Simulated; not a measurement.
Consider Rb2GeBr3Cl3 (vacancy-ordered double perovskite-derived) (R3m).

```xyz
9
Lattice="3.7417 2.1603 6.0662 -3.7417 2.1603 6.0662 0.0000 -4.3205 6.0662" Properties=species:S:1:pos:R:3 pbc="T T T"
Rb    0.0000    0.0000    4.5552
Rb    0.0000    0.0000   13.6604
Ge    3.7417    2.1603    6.1188
Cl   -2.0851    1.2038    7.4569
Cl    0.0000   -2.4076    7.4569
Br    0.0000    2.2652   10.7187
Br    1.9617   -1.1326   10.7187
Cl    2.0851    1.2038    7.4569
Br   -1.9617   -1.1326   10.7187
```

The structure was relaxed with PBE. The runs that relaxed it are not among those shown.

Gaps computed with an electronic-structure code without a self-energy: PBE 1.25 eV, PBE+SOC 1.16 eV and HSE06 2.34 eV.

Q: What gap should G0W0 on PBE give (2×2×2 mesh, 1480 empty bands, screening to 170 eV, PAW set soft_1 files)?

About 3.35 eV: on its mesh the run moves the gap from 1.24 eV by +2.11 eV. Among the scalar-relativistic levels given, HSE06 is nearest (−1.01 eV). Spin-orbit coupling is not in that value; its −0.10 eV at the PBE level would bring it to about 3.26 eV. Bands and cutoff are finite, so the gap is not at the basis limit. The miss can reach some tenths of an eV and take either sign; the mesh is an error of its own. The 2×2×2 mesh is coarse for this cell (its supercell is 15 Å along the shortest edge). The RPA ε∞ on it, from the PBE start, is 3.08 and 3.40; such meshes misread the long-range screening, most where the gap is narrow. The many-body steps are scalar-relativistic: spin-orbit coupling is not in them.

Measured cost of this study's runs, whether or not they are used above (Rb2GeBr3Cl3, 9 atoms, cutoff 420 eV), all on 1 × NVIDIA H100 80GB HBM3 (shared by up to 6 runs) with 2 threads of AMD EPYC 7R13 (Zen 3), shared host:

| run | level | k-mesh | empty bands | screening cutoff | frequencies | wall time |
| --- | --- | --- | --- | --- | --- | --- |
| SCF and bands | PBE | 4×4×4 | – | – | – | 9.9 s |
| G0W0 | PBE | 2×2×2 | 1480 | 170 eV | contour deformation | 18 s |
| SCF and bands | HSE06 | 2×2×2 | – | – | – | 26 s |
| SCF and bands | PBE, spin-orbit | 4×4×4 | – | – | – | 9.2 s |

[Paths, hosts, dates, memory and timing lines, banners, echoed tables and standing remarks are left out of the program output.]

[Logs are printed without paths, hosts, clocks, repeated set-up lines and the standing remarks that a program may print on its own settings, such as how far it seeks lower states.]

[Runs of the session that timed out or met a known fault of the program may be left out.]

[Cells called generated may have been cut or substituted from an entry of the Crystallography Open Database or the Materials Project.]

[Hosts, paths, dates, database ids (printed as entryN), source tags and the programs' standing remarks are cut or masked in the printed files.]
